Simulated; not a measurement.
# Adsorbates on Au(111) at a quarter monolayer

Which adsorbates raise and which lower the work function of Au(111), and does electronegativity tell?

How it was computed: unnamed code, plane waves with PAW datasets (the program's set soft_2), PBE; unreconstructed slabs of 4 layers at the tabulated experimental lattice constant with the lower two held, one adsorbate in a 2×2 cell relaxed from the site named, 6×6 k-points (12×12 for the clean 1×1 cell), 18 Å of vacuum, dipole correction. The dipole per adsorbate is the change of the cell's dipole; electronegativities are Pauling's.

The runs side by side:

| system | starting site | electronegativity, adsorbate less metal | clean (eV) | covered (eV) | change (eV) | dipole per adsorbate (D) |
| --- | --- | --- | --- | --- | --- | --- |
| Cs/Au(111) | fcc | −1.75 | 5.16 | 1.69 | −3.47 | +2.71 |
| Na/Au(111) | fcc | −1.61 | 5.16 | 1.70 | −3.46 | +2.70 |
| K/Au(111) | fcc | −1.72 | 5.16 | 1.71 | −3.46 | +2.70 |
| Ba/Au(111) | fcc | −1.65 | 5.16 | 1.89 | −3.27 | +2.60 |
| Ca/Au(111) | fcc | −1.54 | 5.16 | 2.04 | −3.12 | +2.49 |
| Li/Au(111) | fcc | −1.56 | 5.16 | 2.33 | −2.83 | +2.21 |
| La/Au(111) | fcc | −1.44 | 5.16 | 2.33 | −2.83 | +2.24 |
| Y/Au(111) | fcc | −1.32 | 5.16 | 2.78 | −2.38 | +1.90 |
| Mg/Au(111) | fcc | −1.23 | 5.16 | 3.08 | −2.08 | +1.68 |
| Si/Au(111) | fcc | −0.64 | 5.16 | 4.89 | −0.27 | +0.31 |
| I/Au(111) | fcc | +0.12 | 5.16 | 5.02 | −0.14 | +0.14 |
| B/Au(111) | fcc | −0.50 | 5.16 | 5.14 | −0.02 | +0.08 |
| S/Au(111) | fcc | +0.04 | 5.16 | 5.32 | +0.15 | −0.08 |
| C/Au(111) | fcc | +0.01 | 5.16 | 5.56 | +0.40 | −0.22 |
| Br/Au(111) | fcc | +0.42 | 5.16 | 5.60 | +0.44 | −0.30 |
| Cl/Au(111) | fcc | +0.62 | 5.16 | 5.97 | +0.81 | −0.58 |

What this shows: The change runs from −3.47 eV (Cs/Au(111)) to +0.81 eV (Cl/Au(111)); falls of over 0.15 eV: 10, rises: 4, in between: 2. Over all rows it follows the electronegativity of the adsorbate closely (correlation 0.97); among the 7 adsorbates with an electronegativity over 1.8 alone the correlation is 0.82. Of the 2 adsorbates whose electronegativity passes the metal's by 0.25 or more, 2 raise it by over 0.15 eV. A positive dipole has its positive end outwards. Worked for Cs/Au(111): +2.71 D is +0.564 e·Å, one in 28.8 Å², and the Helmholtz step −180.95 V·Å × p/A is −3.54 eV against a change of −3.47 eV; what is left is a shift on the thin slab's other side.

**Limits.** In Ba/Au(111), Ca/Au(111), La/Au(111) and Y/Au(111) the run itself pulled a metal atom over 0.6 Å out of the top layer, so the surface is rebuilt. One starting site was run; real layers may sit elsewhere, sink into the surface or rebuild it. Changes under about 0.15 eV are within the error of slabs this thin. The runs are without spin. The table is a selection: not every member that was run is listed.

Measured cost of this study's runs, whether or not they are used above (PBE, cutoff 420 eV), on shared hosts:

| run | formula | atoms | k-mesh | hardware | runs | wall time |
| --- | --- | --- | --- | --- | --- | --- |
| relaxation of atoms | Au; Au4Br | 4 to 5 | 12×12×1 | 4 threads of AMD EPYC 9R45 (Zen 5) | 3 | 4.3 to 13 s each |
| relaxation of atoms and DOS | CsAu16; Au16Br | 17 | 6×6×1 | 4 threads of AMD EPYC 9R45 (Zen 5) | 2 | 48 to 58 s each |
| relaxation of atoms | various | 4 to 37 | 4×4×1 to 12×12×1 | 4 threads of Arm Neoverse V1 | 15 | 13 s to 30 min each |
| relaxation of atoms and DOS | various | 17 to 18 | 6×6×1 | 4 threads of Arm Neoverse V1 | 10 | 2.3 to 14 min each |
| relaxation of atoms | various | 4 to 37 | 4×4×1 to 12×12×1 | 4 threads of Arm Neoverse V2 | 11 | 11 s to 15 min each |
| relaxation of atoms and DOS | various | 17 to 18 | 6×6×1 | 4 threads of Arm Neoverse V2 | 7 | 2 to 11 min each |
| relaxation of atoms | Au; Au4S | 4 to 5 | 12×12×1 | 4 threads of Intel Xeon 6975P-C (Granite Rapids) | 2 | 11 to 13 s each |
| relaxation of atoms and DOS | Au16S | 17 | 6×6×1 | 4 threads of Intel Xeon 6975P-C (Granite Rapids) | 1 | 1.9 min |
